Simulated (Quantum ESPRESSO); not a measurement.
**Habitual settings against a tight run: Ag3Sb (P1, 4 atoms in the cell)**

Self-consistent single point.

```
Ag3Sb
1.0
    3.25936     0.00000     0.00000
    0.00000     4.81374     0.00000
    0.00000     0.00000     5.16770
Ag Sb
3 1
Direct
  0.49145   0.50128   0.82673
  0.00290   0.50329   0.35851
  0.51266   0.99362   0.49777
  0.99298   0.00181   0.99700
```

Method of the run: LDA (PZ), PSlibrary ultrasoft (LDA) pseudopotentials (plane waves; Quantum ESPRESSO).

Base settings: ecutwfc = 50 Ry; ecutrho = 300 Ry; occupations = smearing; smearing = cold; degauss = 0.0099958 Ry; potentials = {Ag: Ag.pz-n-rrkjus_psl.1.0.0.UPF, Sb: Sb.pz-n-rrkjus_psl.1.0.0.UPF}; K_POINTS = automatic 8 5 5 1 1 1; conv_thr = 1e-11 Ry.

Tight run (finer mesh or higher cutoff; not a proven limit): ecutwfc: 50 Ry → 70 Ry; ecutrho: 300 Ry → 420 Ry; conv_thr: 1e-11 Ry → 7.3e-11 Ry; K_POINTS: automatic 8 5 5 1 1 1 → automatic 11 7 7 1 1 1. It gave Fermi level (on the code's own zero) 10.35 eV; pressure -8.57 GPa; largest force (vector length) 0.142 eV/Å.

Quick runs, as changes from the base:
- A: the base itself
- B: ecutwfc: 50 Ry → 30 Ry; ecutrho: 300 Ry → 180 Ry; pseudopotentials: {Ag: Ag.pz-n-rrkjus_psl.1.0.0.UPF, Sb: Sb.pz-n-rrkjus_psl.1.0.0.UPF} → {Ag: Ag.pbe-n-rrkjus_psl.1.0.0.UPF, Sb: Sb.pbe-n-rrkjus_psl.1.0.0.UPF}; K_POINTS: automatic 8 5 5 1 1 1 → automatic 6 6 6 1 1 1; input_dft: default → pbesol [PBEsol]
- C: ecutwfc: 50 Ry → 30 Ry; ecutrho: 300 Ry → 180 Ry; smearing: cold → fd; degauss: 0.0099958 Ry → 0.036749 Ry; K_POINTS: automatic 8 5 5 1 1 1 → automatic 3 3 3 1 1 1
- D: pseudopotentials: {Ag: Ag.pz-n-rrkjus_psl.1.0.0.UPF, Sb: Sb.pz-n-rrkjus_psl.1.0.0.UPF} → {Ag: Ag.pbe-n-rrkjus_psl.1.0.0.UPF, Sb: Sb.pbe-n-rrkjus_psl.1.0.0.UPF}; K_POINTS: automatic 8 5 5 1 1 1 → automatic 4 4 4 1 1 1; input_dft: default → pbesol [PBEsol]
- E: ecutwfc: 50 Ry → 40 Ry; ecutrho: 300 Ry → 240 Ry; smearing: cold → gauss; degauss: 0.0099958 Ry → 0.036749 Ry; conv_thr: 1e-11 Ry → 7.3e-06 Ry; K_POINTS: automatic 8 5 5 1 1 1 → automatic 6 6 6 1 1 1
- F: ecutwfc: 50 Ry → 35 Ry; ecutrho: 300 Ry → 210 Ry; conv_thr: 1e-11 Ry → 7.3e-05 Ry; K_POINTS: automatic 8 5 5 1 1 1 → automatic 8 8 8 1 1 1

Energies are extrapolated to zero smearing width, which holds to low order in the width alone (under cold and Methfessel-Paxton smearing the free energy itself is taken).

Dashes: energy of B, D, another energy zero; time of C, under 30 s; pressure of E, F, not trusted under this conv_thr with d or f elements.

† marks runs with another functional, U, potentials or spin treatment: their distance from the tight run is not a convergence error alone.

The count of work is k-points × plane waves × bands × iterations; it is no time. Core times come from one kind of shared machine and are given to one figure; runs under 30 s give none.

The starting cell comes from a database of computed structures (which also holds hypothetical and non-ambient phases and stackings), without a prior relaxation at this level. Its atoms were displaced at random from the sites of space group no. 25. In the base run, with a pressure of about -10 GPa the cell is away from its equilibrium volume at this level. The run gives no clean gap (levels at the Fermi energy touch, overlap or are partly filled at this smearing), which alone does not show that the compound is a metal.

```csv
run,energy less tight (meV/atom),pressure less tight (GPa),largest miss in a force vector (eV/Å),count of work / tight,core time / tight (rough)
A,47.4,-1.54,0.013,0.22,0.3
B†,–,-51.35,0.170,0.11,0.1
C,1116.9,-52.23,0.044,0.015,–
D†,–,1.32,0.120,0.072,0.1
E,71.9,–,0.002,0.087,0.1
F,169.6,–,0.078,0.14,0.2
```

Among the runs at the tight run's level, the energy misses run from 47.4 to 1116.9 meV/atom.
